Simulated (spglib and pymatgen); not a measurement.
Space group P2₁ (No. 4); a = 7.408 Å, b = 8.655 Å, c = 8.191 Å, α = γ = 90.00°, β = 91.99°

```
atom  site  symmetry       x       y       z
----  ----  --------  ------  ------  ------
K       2a         1  0.2729  0.0553  0.7187
La      2a         1  0.2345  0.7481  0.2422
P       2a         1  0.1037  0.3240  0.1072
P       2a         1  0.4339  0.1246  0.0996
P       2a         1  0.3764  0.4953  0.6059
P       2a         1  0.0019  0.1008  0.3809
O       2a         1  0.0852  0.4827  0.1778
O       2a         1  0.3135  0.2771  0.1316
O       2a         1  0.9924  0.2032  0.2170
O       2a         1  0.1684  0.0017  0.3879
O       2a         1  0.3169  0.9845  0.0751
O       2a         1  0.4397  0.6582  0.0357
O       2a         1  0.0301  0.7007  0.4728
O       2a         1  0.1679  0.4882  0.6560
O       2a         1  0.5461  0.1288  0.2716
O       2a         1  0.4589  0.3424  0.6513
O       2a         1  0.0400  0.2934  0.9339
O       2a         1  0.6104  0.0544  0.5654
```

**Question.** List all atoms of the conventional cell.

**Answer.** 36 atoms, in fractional coordinates:

```json
[
 {"atom": "K", "x": "0.2729", "y": "0.0553", "z": "0.7187"},
 {"atom": "K", "x": "0.7271", "y": "0.5553", "z": "0.2813"},
 {"atom": "La", "x": "0.2345", "y": "0.7481", "z": "0.2422"},
 {"atom": "La", "x": "0.7655", "y": "0.2481", "z": "0.7578"},
 {"atom": "P", "x": "0.1037", "y": "0.3240", "z": "0.1072"},
 {"atom": "P", "x": "0.8963", "y": "0.8240", "z": "0.8928"},
 {"atom": "P", "x": "0.4339", "y": "0.1246", "z": "0.0996"},
 {"atom": "P", "x": "0.5661", "y": "0.6246", "z": "0.9004"},
 {"atom": "P", "x": "0.3764", "y": "0.4953", "z": "0.6059"},
 {"atom": "P", "x": "0.6236", "y": "0.9953", "z": "0.3941"},
 {"atom": "P", "x": "0.0019", "y": "0.1008", "z": "0.3809"},
 {"atom": "P", "x": "0.9981", "y": "0.6008", "z": "0.6191"},
 {"atom": "O", "x": "0.0852", "y": "0.4827", "z": "0.1778"},
 {"atom": "O", "x": "0.9148", "y": "0.9827", "z": "0.8222"},
 {"atom": "O", "x": "0.3135", "y": "0.2771", "z": "0.1316"},
 {"atom": "O", "x": "0.6865", "y": "0.7771", "z": "0.8684"},
 {"atom": "O", "x": "0.0076", "y": "0.7032", "z": "0.7830"},
 {"atom": "O", "x": "0.9924", "y": "0.2032", "z": "0.2170"},
 {"atom": "O", "x": "0.1684", "y": "0.0017", "z": "0.3879"},
 {"atom": "O", "x": "0.8316", "y": "0.5017", "z": "0.6121"},
 {"atom": "O", "x": "0.3169", "y": "0.9845", "z": "0.0751"},
 {"atom": "O", "x": "0.6831", "y": "0.4845", "z": "0.9249"},
 {"atom": "O", "x": "0.4397", "y": "0.6582", "z": "0.0357"},
 {"atom": "O", "x": "0.5603", "y": "0.1582", "z": "0.9643"},
 {"atom": "O", "x": "0.0301", "y": "0.7007", "z": "0.4728"},
 {"atom": "O", "x": "0.9699", "y": "0.2007", "z": "0.5272"},
 {"atom": "O", "x": "0.1679", "y": "0.4882", "z": "0.6560"},
 {"atom": "O", "x": "0.8321", "y": "0.9882", "z": "0.3440"},
 {"atom": "O", "x": "0.4539", "y": "0.6288", "z": "0.7284"},
 {"atom": "O", "x": "0.5461", "y": "0.1288", "z": "0.2716"},
 {"atom": "O", "x": "0.4589", "y": "0.3424", "z": "0.6513"},
 {"atom": "O", "x": "0.5411", "y": "0.8424", "z": "0.3487"},
 {"atom": "O", "x": "0.0400", "y": "0.2934", "z": "0.9339"},
 {"atom": "O", "x": "0.9600", "y": "0.7934", "z": "0.0661"},
 {"atom": "O", "x": "0.3896", "y": "0.5544", "z": "0.4346"},
 {"atom": "O", "x": "0.6104", "y": "0.0544", "z": "0.5654"}
]
```

Structure: Materials Project mp-540962, relaxed with DFT. By spglib and pymatgen, symprec 0.01 Å.
